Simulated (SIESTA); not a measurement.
SIESTA 5.4.2, DFT, PBE, numerical atomic orbitals DZP, PseudoDojo PBE standard norm-conserving (rewritten from UPF to PSML): Cd2SeS, atoms displaced (from the phase in space group 156, mp-1226934), 4 atoms. Basis and mesh were picked for this test and aren't claimed converged.

cell: 4.30, 4.30, 7.01 Å; 90, 90, 120°
distance to the nearest atom: 2.59 to 2.62 Å
task: scf
k mesh: 6×6×4
PAO.BasisSize: DZP
PAO.EnergyShift: 0.01 Ry
ElectronicTemperature: 300 K
MaxSCFIterations: 200
SCF.Mixer.Method: Pulay
SCF.Mixer.Weight: 0.25
SCF.Mixer.History: 6
SCF.DM.Tolerance: 0.0001
Diag.ParallelOverK: true
SolutionMethod: diagon (default)
Diag.Algorithm: Divide-and-Conquer (default)
SCF.Mix: Hamiltonian (default)
SCF.H.Tolerance: 0.001 eV (default)
SCF.Mixer.Variant: stable (default)
k-points (reference run): 89
basis orbitals (reference run): 69
electrons (reference run): 62
real-space mesh (reference run): 48×48×90

```xyz
4
Lattice="4.2976 0.0000 0.0000 -2.1488 3.7219 0.0000 0.0000 0.0000 7.0079" Properties=species:S:1:pos:R:3 pbc="T T T"
S      0.0087     0.0589     0.8441
Se    -0.0185     2.4577     4.4160
Cd    -2.1299     3.7075     3.4583
Cd    -0.0020     2.5155     0.0246
```

Yardstick: the run with MeshCutoff = 400 Ry, which is not proven converged either. Single runs; times are not shown.

Settings tried, all else as in the reference:
- MeshCutoff = 200 Ry
- MeshCutoff = 300 Ry
- MeshCutoff = 150 Ry

Question: Sort the settings: which keep to the reference within 1.0 meV/atom in energy, 10 meV/Å in forces (largest component), 0.050 GPa in pressure, and which don't?

Answer: No setting is clearly within it. Outside: MeshCutoff = 300 Ry; MeshCutoff = 200 Ry; MeshCutoff = 150 Ry.

```csv
setting,mesh,energy against the reference,difference in forces (largest component),difference in pressure
the reference,48×48×90,—,—,—
MeshCutoff = 300 Ry,40×40×80,−3.4 meV/atom,21 meV/Å,0.053 GPa
MeshCutoff = 200 Ry,32×32×60,−18 meV/atom,43 meV/Å,0.19 GPa
MeshCutoff = 150 Ry,30×30×54,−28 meV/atom,30 meV/Å,0.36 GPa
```

Total energies are compared here; the mesh comes in steps, so neighbouring cutoffs can share one. The tolerance is a choice made for this comparison.
